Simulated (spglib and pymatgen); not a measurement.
Pr3NiGe2 structure problem

```
Pr3NiGe2
1.0
   11.88412     0.00000     0.00000
    0.00000     4.29890     0.00000
    0.00000     0.00000    11.86712
Pr Ni Ge
12 4 8
Direct
  0.06129   0.25000   0.37222
  0.93871   0.75000   0.62778
  0.43871   0.75000   0.87222
  0.56129   0.25000   0.12778
  0.21627   0.25000   0.69569
  0.78373   0.75000   0.30431
  0.28373   0.75000   0.19569
  0.71627   0.25000   0.80431
  0.38306   0.25000   0.44388
  0.61694   0.75000   0.55612
  0.11694   0.75000   0.94388
  0.88306   0.25000   0.05612
  0.12805   0.25000   0.13311
  0.87195   0.75000   0.86689
  0.37195   0.75000   0.63311
  0.62805   0.25000   0.36689
  0.47484   0.25000   0.68753
  0.52516   0.75000   0.31247
  0.02516   0.75000   0.18753
  0.97484   0.25000   0.81247
  0.30200   0.25000   0.00759
  0.69800   0.75000   0.99241
  0.19800   0.75000   0.50759
  0.80200   0.25000   0.49241
```

Q: Find the space group, the conventional cell and the occupied Wyckoff positions.

A: Orthorhombic, point group mmm, Pearson symbol oP24; the primitive cell holds 24 atoms. Sites, in one of the equivalent choices of origin:

Space group Pnma (No. 62); a = 11.884 Å, b = 4.299 Å, c = 11.867 Å, α = 90.00°, β = 90.00°, γ = 90.00°

```json
[
 {"atom": "Pr", "site": "4c", "symmetry": ".m.", "x": "0.0613", "y": "0.2500", "z": "0.3722"},
 {"atom": "Pr", "site": "4c", "symmetry": ".m.", "x": "0.2163", "y": "0.2500", "z": "0.6957"},
 {"atom": "Pr", "site": "4c", "symmetry": ".m.", "x": "0.3831", "y": "0.2500", "z": "0.4439"},
 {"atom": "Ni", "site": "4c", "symmetry": ".m.", "x": "0.1280", "y": "0.2500", "z": "0.1331"},
 {"atom": "Ge", "site": "4c", "symmetry": ".m.", "x": "0.0252", "y": "0.7500", "z": "0.1875"},
 {"atom": "Ge", "site": "4c", "symmetry": ".m.", "x": "0.3020", "y": "0.2500", "z": "0.0076"}
]
```

Structure: Materials Project mp-1209802, relaxed with DFT. (spglib and pymatgen; tolerance 0.01 Å.)
